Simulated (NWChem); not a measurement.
System: CH₄F₂GeO; SMILES [CH3][Ge]([OH])([F])[F]

```xyz
9

C      0.2069    -1.9073     0.0246
Ge    -0.0114    -0.0096    -0.0006
O     -1.6920     0.4659    -0.0742
F      0.8199     0.7318    -1.3252
F      0.7066     0.7589     1.3739
H     -0.0845    -2.2976     1.0091
H      1.2579    -2.1582    -0.1715
H     -0.4285    -2.3586    -0.7494
H     -1.8237     1.4211    -0.0598
```
Atoms are numbered in this order, from 1.

Computed with NWChem. The geometry was optimised at PBE0/def2-SVP. Total energies compare along this basis series because the functional is fixed.

```json
[
 {"level": "TPSS/def2-SVP", "basis functions": "108", "energy (Ha)": "-2392.0366", "highest occupied level (eV)": "-7.72", "orbital gap (eV)": "7.28", "dipole (D)": "1.80"},
 {"level": "TPSS/def2-SVPD", "basis functions": "159", "energy (Ha)": "-2392.0712", "highest occupied level (eV)": "-8.18", "orbital gap (eV)": "7.06", "dipole (D)": "2.06"},
 {"level": "TPSS/def2-TZVP", "basis functions": "196", "energy (Ha)": "-2392.6917", "highest occupied level (eV)": "-8.00", "orbital gap (eV)": "7.24", "dipole (D)": "(withheld)"},
 {"level": "TPSS/def2-TZVPP", "basis functions": "228", "energy (Ha)": "-2392.6942", "highest occupied level (eV)": "-8.00", "orbital gap (eV)": "7.24", "dipole (D)": "1.94"}
]
```

What belongs in the gaps?


- TPSS/def2-TZVP, dipole (D): 1.90
